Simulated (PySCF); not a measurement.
Gas-phase reaction: 3 C₃H₅ (allyl) = 2 C₃H₆ (cyclic) + C₃H₃ (propargyl)

Method: PySCF energies plus ideal-gas RRHO corrections (1 bar). Table values come from the NASA 1993 polynomials. S°(298 K) at PBE0/def2-TZVP differs from the NASA 1993 table for C₃H₅ (allyl) (-17 J/mol/K); whether the harmonic model or the table's entry is off was not settled. † marks an energy on the PBE0/def2-TZVP geometry and frequencies; other levels use their own. CCSD(T) freezes the core. 6-31G* has spherical d functions here. Open shells (unrestricted): C₃H₅ (allyl) (multiplicity 2), C₃H₃ (propargyl) (multiplicity 2); the rest are closed-shell singlets. B3LYP is the form with VWN-RPA correlation. CCSD(T) isn't extrapolated to the basis-set limit; its ΔH°(298 K) is -44.9 kJ in def2-SVP and -44.9 kJ in def2-TZVPP. The harmonic model lacks anharmonicity and excited electronic states, which grow with temperature; levels with a mode under 35 cm⁻¹ are left out. The table's entry may be an old estimate for C₃H₅ (allyl), C₃H₃ (propargyl) (not checked at source). Warning, large T1 diagnostic: C₃H₃ (propargyl) (CCSD(T)/def2-TZVPP†). Warning, spin contamination: C₃H₃ (propargyl), C₃H₅ (allyl) (CCSD(T)/def2-TZVPP†).

ΔH° and ΔS° at 298 K: table -54 kJ, -95 J/K; B3LYP/6-31G* -17 kJ, -44 J/K; BLYP/def2-TZVP† 4 kJ, -46 J/K; CCSD(T)/def2-TZVPP† -45 kJ, -46 J/K.

### Question
With the heat capacities included, give log10 K at 500, 600, 800, 1000, 1400 K for each.

### Answer
```
T (K)  table  B3LYP/6-31G*  BLYP/def2-TZVP†  CCSD(T)/def2-TZVPP†
-----  -----  ------------  ---------------  -------------------
500      0.6          -0.6             -2.9                  2.2
600     -0.4          -1.0             -2.9                  1.4
800     -1.7          -1.4             -2.9                  0.3
1000    -2.5          -1.7             -2.9                 -0.3
1400    -3.3          -2.1             -3.0                 -1.1
```
Ten kJ in ΔG° is worth 1.04 decades in K at 500 K and 0.37 at 1400 K. Holding ΔH° and ΔS° at their 298 K values would give -3.0 (table), -1.7 (B3LYP/6-31G*), -2.5 (BLYP/def2-TZVP†) at 1400 K.
